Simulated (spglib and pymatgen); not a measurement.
Space group Pnma (No. 62); a = 17.9831 Å, b = 6.7011 Å, c = 9.5503 Å, α = β = γ = 90.00°

```json
[
 {"atom": "Cs", "site": "4c", "symmetry": ".m.", "x": "0.2192", "y": "0.2500", "z": "0.8380"},
 {"atom": "Cs", "site": "4c", "symmetry": ".m.", "x": "0.0725", "y": "0.7500", "z": "0.0406"},
 {"atom": "Ce", "site": "4c", "symmetry": ".m.", "x": "0.0571", "y": "0.2500", "z": "0.4336"},
 {"atom": "As", "site": "4c", "symmetry": ".m.", "x": "0.3653", "y": "0.2500", "z": "0.1223"},
 {"atom": "S", "site": "4c", "symmetry": ".m.", "x": "0.0903", "y": "0.7500", "z": "0.4014"},
 {"atom": "S", "site": "8d", "symmetry": "1", "x": "0.0606", "y": "0.0038", "z": "0.6942"},
 {"atom": "Cl", "site": "4c", "symmetry": ".m.", "x": "0.1056", "y": "0.2500", "z": "0.1444"},
 {"atom": "Cl", "site": "4c", "symmetry": ".m.", "x": "0.2170", "y": "0.2500", "z": "0.4708"}
]
```

Question: List all atoms of the conventional cell.

Answer: 36 atoms, in fractional coordinates:

```tsv
atom	x	y	z
Cs	0.2192	0.2500	0.8380
Cs	0.2808	0.7500	0.3380
Cs	0.7192	0.2500	0.6620
Cs	0.7808	0.7500	0.1620
Cs	0.0725	0.7500	0.0406
Cs	0.4275	0.2500	0.5406
Cs	0.5725	0.7500	0.4594
Cs	0.9275	0.2500	0.9594
Ce	0.0571	0.2500	0.4336
Ce	0.4429	0.7500	0.9336
Ce	0.5571	0.2500	0.0664
Ce	0.9429	0.7500	0.5664
As	0.1347	0.7500	0.6223
As	0.3653	0.2500	0.1223
As	0.6347	0.7500	0.8777
As	0.8653	0.2500	0.3777
S	0.0903	0.7500	0.4014
S	0.4097	0.2500	0.9014
S	0.5903	0.7500	0.0986
S	0.9097	0.2500	0.5986
S	0.0606	0.0038	0.6942
S	0.0606	0.4962	0.6942
S	0.4394	0.5038	0.1942
S	0.4394	0.9962	0.1942
S	0.5606	0.0038	0.8058
S	0.5606	0.4962	0.8058
S	0.9394	0.5038	0.3058
S	0.9394	0.9962	0.3058
Cl	0.1056	0.2500	0.1444
Cl	0.3944	0.7500	0.6444
Cl	0.6056	0.2500	0.3556
Cl	0.8944	0.7500	0.8556
Cl	0.2170	0.2500	0.4708
Cl	0.2830	0.7500	0.9708
Cl	0.7170	0.2500	0.0292
Cl	0.7830	0.7500	0.5292
```

Structure: Materials Project mp-572902, relaxed with DFT. (spglib and pymatgen; tolerance 0.01 Å.)
